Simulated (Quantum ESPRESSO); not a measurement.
## LiNbSe₂: field gradients at the nuclei

```
LiNbSe2
1.0
    3.53331     0.00000     0.00000
   -1.76665     3.05994     0.00000
    0.00000     0.00000    13.54232
Li Nb Se
2 2 4
Direct
  0.00000   0.00000   0.00000
  0.00000   0.00000   0.50000
  0.00000   0.00000   0.25000
  0.00000   0.00000   0.75000
  0.33333   0.66667   0.12695
  0.66667   0.33333   0.87305
  0.66667   0.33333   0.62695
  0.33333   0.66667   0.37305
```
Geometry: a computed entry of the Materials Project; it was not checked against measured cells. It is LiNbSe2 in P6₃/mmc; whether this form has been observed was not checked. Stability against distortions was not tested. The run has no spin polarisation.

Convention: |Vzz| is the largest principal value, η_Q = (Vxx − Vyy)/Vzz, |C_Q| = |eQVzz/h|. Cores are frozen. Nb, Se had no test against all-electron runs.

Quadrupole moments taken as inputs (sizes, barn, from the tables of PySCF and pymatgen): ⁷Li 0.0401, ⁹³Nb 0.32.

Problem. What do the calculations give at each independent site (field gradients by PBE PAW (JTH datasets; density from pw.x of a modified build of Quantum ESPRESSO, gradients reconstructed from it by a script), 20 Ha, k-mesh 7×7×2 through Γ)?

Solution. 
| site | site symmetry | Vzz (10²¹ V/m²) | η_Q | ∣C_Q∣ (MHz) |
|---|---|---|---|---|
| Li (atoms 1, 2) | -3m | under 0.2 | – | under 0.19 (⁷Li) |
| Nb (atoms 3, 4) | -6m2 | -3.31 | 0.00 | 25.6 (⁹³Nb) |
| Se (atoms 5, 6, 7, 8) | 3m | -3.70 | 0.00 | – |
